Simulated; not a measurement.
Some atoms of an NVE trajectory of CsPbCl3 (cubic perovskite; a high-temperature form), cell Cs8Pb8Cl24, begun in the crystal structure [in the run: the framework stayed ordered while some atoms moved; mean temperature 669 K (target 670 K); density 3.56 g/cm³, volume +18 % from the start crystal's]; time step 2.0 fs, velocity Verlet. Method: PBE (plane waves, PAW). On the run's last frame a denser k-mesh moved the forces by 0.065 eV/Å rms, the static pressure by -0.27 GPa and the free energy by -27 meV/atom, which is about how far such values are converged.

| atom | mass (u) | x y z (Å) | v (Å/fs) | F (eV/Å) |
|---|---|---|---|---|
| Cs4 | 132.905 | -0.03730 0.11600 0.40233 | 0.000395 0.000229 -0.001358 | 0.1630 -0.2634 -0.1763 |
| Cl7 | 35.450 | -0.40012 2.84512 8.30960 | 0.002151 0.003970 0.003761 | -0.1072 0.0482 -0.1088 |
| Cl12 | 35.450 | -0.35807 8.42997 3.43832 | -0.001281 -0.003541 0.000583 | -0.4528 0.2287 0.4025 |
| Cl23 | 35.450 | 9.04247 1.96523 0.16994 | 0.000053 -0.002248 0.000465 | -0.0260 0.1773 -0.0155 |
| Cl26 | 35.450 | 10.66815 -0.75754 8.75992 | -0.000563 -0.002255 0.001552 | -0.2151 -0.0913 -0.1491 |
| Cl27 | 35.450 | 5.25540 3.29924 9.46451 | -0.004680 -0.007940 0.000079 | 0.5823 0.3882 0.1323 |
| Cl28 | 35.450 | 7.89753 2.40748 5.68757 | 0.003982 0.010821 -0.001721 | 0.1308 0.2966 0.0253 |
| Pb30 | 207.200 | 9.01361 2.42863 9.20351 | -0.000301 0.001192 0.000917 | 0.1237 -1.3369 -0.0911 |

Question: Give their positions one step later.

Answer: x' = x + vΔt + FΔt²/(2m), with 1 eV/(Å·u) = 0.0096485 Å/fs².
```
atom               x' y' z' (Å)
----  -------------------------
Cs4    -0.03649 0.11642 0.39959
Cl7    -0.39587 2.85309 8.31706
Cl12   -0.36088 8.42301 3.43971
Cl23    9.04256 1.96083 0.17086
Cl26  10.66691 -0.76210 8.76294
Cl27    5.24636 3.28357 9.46474
Cl28    7.90556 2.42928 5.68414
Pb30    9.01302 2.43089 9.20533
```
